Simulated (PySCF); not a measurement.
Ge(H)2(SeH)2 (GeH₄Se₂), SMILES [SeH][GeH2][SeH]. Atoms are numbered in the order given.

```xyz
7

Ge     0.0000     0.0000     0.8763
Se    -1.9584    -0.0265    -0.4298
Se     1.9584     0.0265    -0.4298
H     -0.0983    -1.2681     1.7403
H      0.0983     1.2681     1.7403
H     -1.5767     1.1991    -1.1482
H      1.5767    -1.1991    -1.1482
```

Coordinates come from a PBE0-D3(BJ)/def2-SVP optimisation. This is a generated structure with no PubChem entry under its InChIKey; it may be hypothetical. One conformer was computed; it need not be the lowest.

Two levels are set side by side: PBE/pcSseg-1 (PySCF) and B3LYP/pcSseg-1 (PySCF). GIAO shifts against GeH4 (⁷³Ge), Me2Se (⁷⁷Se), TMS (¹H) at the same level; non-relativistic, no solvent, atoms listed together averaged. Differences are taken from unrounded values.

| quantity | B3LYP |
|---|---|
| δ(⁷³Ge) of Ge1 (ppm) | 310.2 |
| δ(⁷⁷Se) of Se2, Se3 (ppm) | -280.3 |
| δ(¹H) of H4, H5 (ppm) | 5.87 |
| δ(¹H) of H6, H7 (ppm) | 0.95 |

### Question
What does PBE give, and how far is it from B3LYP? (Estimate from the structure and the level; the computed values follow.)

### Answer

```json
[
 {"quantity": "δ(⁷³Ge) of Ge1 (ppm)", "PBE": "317.1", "PBE minus B3LYP": "6.9"},
 {"quantity": "δ(⁷⁷Se) of Se2, Se3 (ppm)", "PBE": "-277.7", "PBE minus B3LYP": "2.6"},
 {"quantity": "δ(¹H) of H4, H5 (ppm)", "PBE": "6.11", "PBE minus B3LYP": "0.24"},
 {"quantity": "δ(¹H) of H6, H7 (ppm)", "PBE": "1.06", "PBE minus B3LYP": "0.11"}
]
```

Rough cost on one machine, each run with all the roots and properties that it gave: B3LYP against PBE within a factor of 2.
